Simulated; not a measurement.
# W(110) / 1 layer Ta(110) / W(110): resistance against film thickness, part 2 of 3

Aim: what a thin film of another metal adds to the resistance, first W(110) / 1 layer Ta(110) / W(110).

unnamed code; plane-wave DFT, PBE, PAW files; ballistic transport by layer matching (Landauer), zero bias; PAW set soft_1.

So far. Step 5 (With 4 layers, k-mesh 14×14×1, film layers 4): The conductance of the junction is 4.2e14 S/m², 3.0 % under the 4.3e14 S/m² of the last finished run, within the error estimates, leads' steps apart, of 11 and 10 %. The estimate from the leads' steps, 14 %, is larger still.

### 6. With 5 layers, k-mesh 14×14×1, film layers 5

The stack now holds 5 film layers; the k-mesh follows the cell, and the energies span -0.27 to 0.27 eV.

System of this step: W(110) / 5 layers Ta(110) / W(110). The cell holds 14 atoms: 9 W and 5 Ta. Its edges and angles: a = 2.741 Å, b = 2.741 Å, c = 32.856 Å, α = 90.0°, β = 90.0°, γ = 109.5°. It derives from W and Ta. Regions: lead, 9 atoms (9 W); films, 5 atoms (5 Ta). The structure is stacked along c, and the current runs across the ab planes.

input.yaml reads:

```yaml
crystal:
  lattice:
    - [1.5824, -2.2378515411, 0.0]
    - [1.5824, 2.2378515411, 0.0]
    - [0.0, 0.0, 32.8556126832]
  atoms:
    - { symbol: W, position: [0.0, 0.0, 0.0340558486] }
    - { symbol: W, position: [0.5, 0.5, 0.1021675457] }
    - { symbol: W, position: [0.0, 0.0, 0.1702792429] }
    - { symbol: W, position: [0.5, 0.5, 0.2383909401] }
    - { symbol: Ta, position: [0.0, 0.0, 0.3111462612] }
    - { symbol: Ta, position: [0.5, 0.5, 0.3885452063] }
    - { symbol: Ta, position: [0.0, 0.0, 0.4659441514] }
    - { symbol: Ta, position: [0.5, 0.5, 0.5433430965] }
    - { symbol: Ta, position: [0.0, 0.0, 0.6207420416] }
    - { symbol: W, position: [0.5, 0.5, 0.6934973628] }
    - { symbol: W, position: [0.0, 0.0, 0.7616090599] }
    - { symbol: W, position: [0.5, 0.5, 0.8297207571] }
    - { symbol: W, position: [0.0, 0.0, 0.8978324543] }
    - { symbol: W, position: [0.5, 0.5, 0.9659441514] }
kpoints:
  mp_grid: { grid: [14, 14, 1] }
hamiltonian:
  xc: pbe
  pseudopotentials: { kind: paw, paw: { folder: soft_1 } }
scf:
  occupations: { method: fermi_dirac, width: 0.1 }
output:
  transmission:
    leads: [[0, 1]]
    kmesh: [28, 28]
    e_range: [-0.27, 0.27]
    de: 0.036
  write_potential: true
  write_density: true
  volumetric_format: npy
```

Launch:

```bash
dft run input.yaml --threads 4 --pin off --max-ram 15360MiB --backend cpu --events-out ev --progress --plain --runs-dir out
```

Run time: 2.5 min. Hardware: 4 threads of Arm Neoverse V1, shared host; peak memory 1.5 GiB.

This step gave:

```
free energy                                                                : -143139.3885 eV
energy at zero smearing                                                    : -143139.2295 eV
Fermi energy                                                               : 20.88 eV
step of the lead's potential                                               : 7.4 meV
ballistic conductance of the lead                                          : 9.15e14 S/m²
estimated errors of the lead's conductance                                 : 0, 8.4, 0.2 % (band edges, k-mesh, distance from neutral)
lead conductance per cell                                                  : 0.8367 G₀
conductance of the junction                                                : 4.28e14 S/m²
junction conductance per cell                                              : 0.3915 G₀
estimated errors of the junction's conductance                             : 0.1, 0.1, 11.7, 5, 0.1 % (energy step, band edges, k-mesh, leads' steps, distance from neutral)
area resistance that the stack adds (contact term taken off, spin by spin) : 1.243 fΩ m²
```

Per spin. Transmission, zone mean against energy, zero at the Fermi level:

| energy (eV) | transmission, zone mean |
| --- | --- |
| -0.270 | 0.371 |
| -0.234 | 0.349 |
| -0.198 | 0.338 |
| -0.162 | 0.346 |
| -0.126 | 0.360 |
| -0.090 | 0.369 |
| -0.054 | 0.380 |
| -0.018 | 0.387 |
| 0.018 | 0.402 |
| 0.054 | 0.396 |
| 0.090 | 0.395 |
| 0.126 | 0.380 |
| 0.162 | 0.380 |
| 0.198 | 0.359 |
| 0.234 | 0.360 |
| 0.270 | 0.353 |

The conductance of the junction is 4.3e14 S/m², 2.6 % over the 4.2e14 S/m² of the last finished run, within the error estimates, leads' steps apart, of 10 and 12 %.

### 7. With 6 layers, k-mesh 14×14×1, film layers 6

The stack now holds 6 film layers; the k-mesh follows the cell, and the energies span -0.27 to 0.27 eV.

System of this step: W(110) / 6 layers Ta(110) / W(110). The cell holds 14 atoms: 8 W and 6 Ta. Cell: a = 2.741 Å, b = 2.741 Å, c = 33.161 Å, α = 90.0°, β = 90.0°, γ = 109.5°. It derives from W and Ta. Regions: lead, 8 atoms (8 W); films, 6 atoms (6 Ta). The structure is stacked along c, and the current runs across the ab planes.

input.yaml, the sections that differ from step 6:

```yaml
crystal:
  lattice:
    - [1.5824, -2.2378515411, 0.0]
    - [1.5824, 2.2378515411, 0.0]
    - [0.0, 0.0, 33.1607509048]
  atoms:
    - { symbol: W, position: [0.0, 0.0, 0.0337424739] }
    - { symbol: W, position: [0.5, 0.5, 0.1012274216] }
    - { symbol: W, position: [0.0, 0.0, 0.1687123693] }
    - { symbol: W, position: [0.5, 0.5, 0.236197317] }
    - { symbol: Ta, position: [0.0, 0.0, 0.3082831591] }
    - { symbol: Ta, position: [0.5, 0.5, 0.3849698954] }
    - { symbol: Ta, position: [0.0, 0.0, 0.4616566318] }
    - { symbol: Ta, position: [0.5, 0.5, 0.5383433682] }
    - { symbol: Ta, position: [0.0, 0.0, 0.6150301046] }
    - { symbol: Ta, position: [0.5, 0.5, 0.6917168409] }
    - { symbol: W, position: [0.0, 0.0, 0.763802683] }
    - { symbol: W, position: [0.5, 0.5, 0.8312876307] }
    - { symbol: W, position: [0.0, 0.0, 0.8987725784] }
    - { symbol: W, position: [0.5, 0.5, 0.9662575261] }
# kpoints, hamiltonian, scf, output: as in step 6
```

Wall time 2.5 min (4 threads); peak memory 1.5 GiB.

Numbers from this step:

```
free energy                                                                : -142686.6307 eV
energy at zero smearing                                                    : -142686.4570 eV
Fermi energy                                                               : 20.59 eV
step of the lead's potential                                               : 24.8 meV
ballistic conductance of the lead                                          : 9.17e14 S/m²
estimated errors of the lead's conductance                                 : 0, 8.4, 0.1 % (band edges, k-mesh, distance from neutral)
lead conductance per cell                                                  : 0.8383 G₀
conductance of the junction                                                : 4.19e14 S/m²
junction conductance per cell                                              : 0.3829 G₀
estimated errors of the junction's conductance                             : 0.3, 0.6, 13.8, 18.2, 0 % (energy step, band edges, k-mesh, leads' steps, distance from neutral)
area resistance that the stack adds (contact term taken off, spin by spin) : 1.297 fΩ m²
```

Per spin. The transmission, zone mean by energy, zero at the Fermi level:

| energy (eV) | transmission, zone mean |
| --- | --- |
| -0.270 | 0.349 |
| -0.234 | 0.345 |
| -0.198 | 0.349 |
| -0.162 | 0.345 |
| -0.126 | 0.366 |
| -0.090 | 0.362 |
| -0.054 | 0.380 |
| -0.018 | 0.379 |
| 0.018 | 0.383 |
| 0.054 | 0.386 |
| 0.090 | 0.387 |
| 0.126 | 0.399 |
| 0.162 | 0.396 |
| 0.198 | 0.370 |
| 0.234 | 0.356 |
| 0.270 | 0.358 |

The conductance of the junction is 4.2e14 S/m², 2.2 % under the 4.3e14 S/m² of the last finished run, within the error estimates, leads' steps apart, of 12 and 14 %. The estimate from the leads' steps, 18 %, is larger still.

### 8. With 7 layers, k-mesh 14×14×1, film layers 7

The stack now holds 7 film layers; the k-mesh follows the cell, and the energies span -0.27 to 0.27 eV.

System of this step: W(110) / 7 layers Ta(110) / W(110). The cell holds 16 atoms: 9 W and 7 Ta. Its edges and angles: a = 2.741 Å, b = 2.741 Å, c = 37.942 Å, α = 90.0°, β = 90.0°, γ = 109.5°. It derives from W and Ta. Regions: lead, 9 atoms (9 W); films, 7 atoms (7 Ta). The structure is stacked along c, and the current runs across the ab planes.

input.yaml, the sections that differ from step 7:

```yaml
crystal:
  lattice:
    - [1.5824, -2.2378515411, 0.0]
    - [1.5824, 2.2378515411, 0.0]
    - [0.0, 0.0, 37.9415922085]
  atoms:
    - { symbol: W, position: [0.0, 0.0, 0.0294907437] }
    - { symbol: W, position: [0.5, 0.5, 0.088472231] }
    - { symbol: W, position: [0.0, 0.0, 0.1474537184] }
    - { symbol: W, position: [0.5, 0.5, 0.2064352057] }
    - { symbol: Ta, position: [0.0, 0.0, 0.2694378504] }
    - { symbol: Ta, position: [0.5, 0.5, 0.3364616524] }
    - { symbol: Ta, position: [0.0, 0.0, 0.4034854544] }
    - { symbol: Ta, position: [0.5, 0.5, 0.4705092563] }
    - { symbol: Ta, position: [0.0, 0.0, 0.5375330583] }
    - { symbol: Ta, position: [0.5, 0.5, 0.6045568603] }
    - { symbol: Ta, position: [0.0, 0.0, 0.6715806622] }
    - { symbol: W, position: [0.5, 0.5, 0.7345833069] }
    - { symbol: W, position: [0.0, 0.0, 0.7935647943] }
    - { symbol: W, position: [0.5, 0.5, 0.8525462816] }
    - { symbol: W, position: [0.0, 0.0, 0.911527769] }
    - { symbol: W, position: [0.5, 0.5, 0.9705092563] }
# kpoints, hamiltonian, scf, output: as in step 7
```

Wall time 3 min (4 threads); peak memory 1.8 GiB.

Numbers from this step:

* free energy: -163005.7233 eV
* energy at zero smearing: -163005.5224 eV
* Fermi energy: 20.57 eV
* step of the lead's potential: 6.9 meV
* estimated errors of the lead's conductance: 0, 8.4, 0 % (band edges, k-mesh, distance from neutral)
* lead conductance per cell: 0.8386 G₀
* conductance of the junction: 4.15e14 S/m²
* junction conductance per cell: 0.3794 G₀
* estimated errors of the junction's conductance: 0.2, 0, 11.3, 5.6, 0 % (energy step, band edges, k-mesh, leads' steps, distance from neutral)
* area resistance that the stack adds (contact term taken off, spin by spin): 1.319 fΩ m²

Per spin. Table of transmission, zone mean by energy, zero at the Fermi level:

| energy (eV) | transmission, zone mean |
| --- | --- |
| -0.270 | 0.322 |
| -0.234 | 0.337 |
| -0.198 | 0.335 |
| -0.162 | 0.346 |
| -0.126 | 0.369 |
| -0.090 | 0.368 |
| -0.054 | 0.370 |
| -0.018 | 0.385 |
| 0.018 | 0.382 |
| 0.054 | 0.369 |
| 0.090 | 0.368 |
| 0.126 | 0.378 |
| 0.162 | 0.373 |
| 0.198 | 0.355 |
| 0.234 | 0.371 |
| 0.270 | 0.347 |

The conductance of the junction is 4.2e14 S/m², 0.90 % under the 4.2e14 S/m² of the last finished run, within the error estimates, leads' steps apart, of 14 and 11 %.

### 9. With 8 layers, k-mesh 14×14×1, film layers 8

The stack now holds 8 film layers; the k-mesh follows the cell, and the energies span -0.27 to 0.27 eV.

System of this step: W(110) / 8 layers Ta(110) / W(110). The cell holds 16 atoms: 8 W and 8 Ta. Its edges and angles: a = 2.741 Å, b = 2.741 Å, c = 38.247 Å, α = 90.0°, β = 90.0°, γ = 109.5°. It derives from W and Ta. Regions: lead, 8 atoms (8 W); films, 8 atoms (8 Ta). The structure is stacked along c, and the current runs across the ab planes.

input.yaml, the sections that differ from step 8:

```yaml
crystal:
  lattice:
    - [1.5824, -2.2378515411, 0.0]
    - [1.5824, 2.2378515411, 0.0]
    - [0.0, 0.0, 38.2467304301]
  atoms:
    - { symbol: W, position: [0.0, 0.0, 0.029255462] }
    - { symbol: W, position: [0.5, 0.5, 0.0877663861] }
    - { symbol: W, position: [0.0, 0.0, 0.1462773102] }
    - { symbol: W, position: [0.5, 0.5, 0.2047882343] }
    - { symbol: Ta, position: [0.0, 0.0, 0.2672882343] }
    - { symbol: Ta, position: [0.5, 0.5, 0.3337773102] }
    - { symbol: Ta, position: [0.0, 0.0, 0.4002663861] }
    - { symbol: Ta, position: [0.5, 0.5, 0.466755462] }
    - { symbol: Ta, position: [0.0, 0.0, 0.533244538] }
    - { symbol: Ta, position: [0.5, 0.5, 0.5997336139] }
    - { symbol: Ta, position: [0.0, 0.0, 0.6662226898] }
    - { symbol: Ta, position: [0.5, 0.5, 0.7327117657] }
    - { symbol: W, position: [0.0, 0.0, 0.7952117657] }
    - { symbol: W, position: [0.5, 0.5, 0.8537226898] }
    - { symbol: W, position: [0.0, 0.0, 0.9122336139] }
    - { symbol: W, position: [0.5, 0.5, 0.970744538] }
# kpoints, hamiltonian, scf, output: as in step 8
```

Elapsed: 3.1 min, on 4 threads; peak memory 1.8 GiB.

This step gave:

```yaml
free_energy: -162552.9671 eV
energy_at_zero_smearing: -162552.7540 eV
fermi_energy: 20.32 eV
step_of_the_lead_s_potential: 24.7 meV
estimated_errors_of_the_lead_s_conductance: 0, 8.4, 0.1 % (band edges, k-mesh, distance from neutral)
lead_conductance_per_cell: 0.8382 G₀
conductance_of_the_junction: 4.19e14 S/m²
junction_conductance_per_cell: 0.3828 G₀
estimated_errors_of_the_junction_s_conductance: 0.5, 0.2, 11.5, 23.8, 0 % (energy step, band edges, k-mesh, leads' steps, distance from neutral)
area_resistance_that_the_stack_adds_contact_term_taken_off_spin_by_spin: 1.298 fΩ m²
```

Per spin. Table of transmission, zone mean by energy, zero at the Fermi level:

| energy (eV) | transmission, zone mean |
| --- | --- |
| -0.270 | 0.315 |
| -0.234 | 0.324 |
| -0.198 | 0.333 |
| -0.162 | 0.336 |
| -0.126 | 0.352 |
| -0.090 | 0.378 |
| -0.054 | 0.388 |
| -0.018 | 0.385 |
| 0.018 | 0.378 |
| 0.054 | 0.389 |
| 0.090 | 0.380 |
| 0.126 | 0.374 |
| 0.162 | 0.363 |
| 0.198 | 0.344 |
| 0.234 | 0.339 |
| 0.270 | 0.351 |

The conductance of the junction is 4.2e14 S/m², 0.87 % over the 4.2e14 S/m² of the last finished run, within the error estimates, leads' steps apart, of 11 and 12 %. The estimate from the leads' steps, 24 %, is larger still.

### 10. With 9 layers, k-mesh 14×14×1, film layers 9

The stack now holds 9 film layers; the k-mesh follows the cell, and the energies span -0.27 to 0.27 eV.

System of this step: W(110) / 9 layers Ta(110) / W(110). The cell holds 18 atoms: 9 W and 9 Ta. Its edges and angles: a = 2.741 Å, b = 2.741 Å, c = 43.028 Å, α = 90.0°, β = 90.0°, γ = 109.5°. It derives from W and Ta. Regions: lead, 9 atoms (9 W); films, 9 atoms (9 Ta). The structure is stacked along c, and the current runs across the ab planes.

input.yaml, the sections that differ from step 9:

```yaml
crystal:
  lattice:
    - [1.5824, -2.2378515411, 0.0]
    - [1.5824, 2.2378515411, 0.0]
    - [0.0, 0.0, 43.0275717339]
  atoms:
    - { symbol: W, position: [0.0, 0.0, 0.0260048552] }
    - { symbol: W, position: [0.5, 0.5, 0.0780145655] }
    - { symbol: W, position: [0.0, 0.0, 0.1300242758] }
    - { symbol: W, position: [0.5, 0.5, 0.1820339861] }
    - { symbol: Ta, position: [0.0, 0.0, 0.2375895416] }
    - { symbol: Ta, position: [0.5, 0.5, 0.2966909424] }
    - { symbol: Ta, position: [0.0, 0.0, 0.3557923432] }
    - { symbol: Ta, position: [0.5, 0.5, 0.414893744] }
    - { symbol: Ta, position: [0.0, 0.0, 0.4739951448] }
    - { symbol: Ta, position: [0.5, 0.5, 0.5330965457] }
    - { symbol: Ta, position: [0.0, 0.0, 0.5921979465] }
    - { symbol: Ta, position: [0.5, 0.5, 0.6512993473] }
    - { symbol: Ta, position: [0.0, 0.0, 0.7104007481] }
    - { symbol: W, position: [0.5, 0.5, 0.7659563036] }
    - { symbol: W, position: [0.0, 0.0, 0.8179660139] }
    - { symbol: W, position: [0.5, 0.5, 0.8699757242] }
    - { symbol: W, position: [0.0, 0.0, 0.9219854345] }
    - { symbol: W, position: [0.5, 0.5, 0.9739951448] }
# kpoints, hamiltonian, scf, output: as in step 9
```

It took 3.7 min on 4 threads; peak memory 2.2 GiB; 14 min of CPU time.

Numbers from this step:

```
free energy                                                                : -182872.0559 eV
energy at zero smearing                                                    : -182871.8141 eV
step of the lead's potential                                               : 6.6 meV
ballistic conductance of the lead                                          : 9.15e14 S/m²
estimated errors of the lead's conductance                                 : 0, 8.4, 0.2 % (band edges, k-mesh, distance from neutral)
lead conductance per cell                                                  : 0.8367 G₀
conductance of the junction                                                : 4.12e14 S/m²
junction conductance per cell                                              : 0.3765 G₀
estimated errors of the junction's conductance                             : 0.1, 0, 11.9, 6.3, 0 % (energy step, band edges, k-mesh, leads' steps, distance from neutral)
area resistance that the stack adds (contact term taken off, spin by spin) : 1.335 fΩ m²
```

Per spin. Table of transmission, zone mean by energy, zero at the Fermi level:

| energy (eV) | transmission, zone mean |
| --- | --- |
| -0.270 | 0.317 |
| -0.234 | 0.324 |
| -0.198 | 0.321 |
| -0.162 | 0.344 |
| -0.126 | 0.348 |
| -0.090 | 0.357 |
| -0.054 | 0.372 |
| -0.018 | 0.384 |
| 0.018 | 0.380 |
| 0.054 | 0.377 |
| 0.090 | 0.379 |
| 0.126 | 0.375 |
| 0.162 | 0.371 |
| 0.198 | 0.348 |
| 0.234 | 0.338 |
| 0.270 | 0.349 |

The conductance of the junction is 4.1e14 S/m², 1.6 % under the 4.2e14 S/m² of the last finished run, within the error estimates, leads' steps apart, of 12 and 12 %.

(Part 2 of 3 ends here.)

[Logs are printed without paths, hosts, clocks, repeated set-up lines and the standing remarks that a program may print on its own settings, such as how far it seeks lower states.]

[Hosts, paths, dates, database ids (printed as entryN), source tags and the programs' standing remarks are cut or masked in the printed files.]
